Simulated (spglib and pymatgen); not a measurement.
## Sr2BN2Cl: one structure

```
CELL_PARAMETERS angstrom
     12.53953     0.00000     0.00000
      0.00000     4.20337     0.00000
      0.00000     0.00000     9.28097
ATOMIC_POSITIONS crystal
  Sr 0.58791 0.25000 0.88353
  Sr 0.41209 0.75000 0.11647
  Sr 0.91209 0.75000 0.38353
  Sr 0.08791 0.25000 0.61647
  Sr 0.82914 0.75000 0.94015
  Sr 0.17086 0.25000 0.05985
  Sr 0.67086 0.25000 0.44015
  Sr 0.32914 0.75000 0.55985
  B  0.16629 0.75000 0.32814
  B  0.83371 0.25000 0.67186
  B  0.33371 0.25000 0.82814
  B  0.66629 0.75000 0.17186
  N  0.71445 0.75000 0.30125
  N  0.28555 0.25000 0.69875
  N  0.78555 0.25000 0.80125
  N  0.21445 0.75000 0.19875
  N  0.12260 0.75000 0.46187
  N  0.87740 0.25000 0.53813
  N  0.37740 0.25000 0.96187
  N  0.62260 0.75000 0.03813
  Cl 0.06170 0.75000 0.85505
  Cl 0.93830 0.25000 0.14495
  Cl 0.43830 0.25000 0.35505
  Cl 0.56170 0.75000 0.64495
```

### Question
Convert this structure to an XYZ file.

### Answer

```xyz
24
Lattice="12.5395 0.0000 0.0000 0.0000 4.2034 0.0000 0.0000 0.0000 9.2810" Properties=species:S:1:pos:R:3 pbc="T T T"
Sr     7.3721     1.0508     8.2000
Sr     5.1674     3.1525     1.0810
Sr    11.4372     3.1525     3.5595
Sr     1.1024     1.0508     5.7214
Sr    10.3970     3.1525     8.7255
Sr     2.1425     1.0508     0.5555
Sr     8.4123     1.0508     4.0850
Sr     4.1273     3.1525     5.1960
B      2.0852     3.1525     3.0455
B     10.4543     1.0508     6.2355
B      4.1846     1.0508     7.6859
B      8.3550     3.1525     1.5950
N      8.9589     3.1525     2.7959
N      3.5807     1.0508     6.4851
N      9.8504     1.0508     7.4364
N      2.6891     3.1525     1.8446
N      1.5373     3.1525     4.2866
N     11.0022     1.0508     4.9944
N      4.7324     1.0508     8.9271
N      7.8071     3.1525     0.3539
Cl     0.7737     3.1525     7.9357
Cl    11.7658     1.0508     1.3453
Cl     5.4961     1.0508     3.2952
Cl     7.0435     3.1525     5.9858
```

Coordinates from mp-23131 of the Materials Project (computed, not measured). By spglib and pymatgen, symprec 0.01 Å.
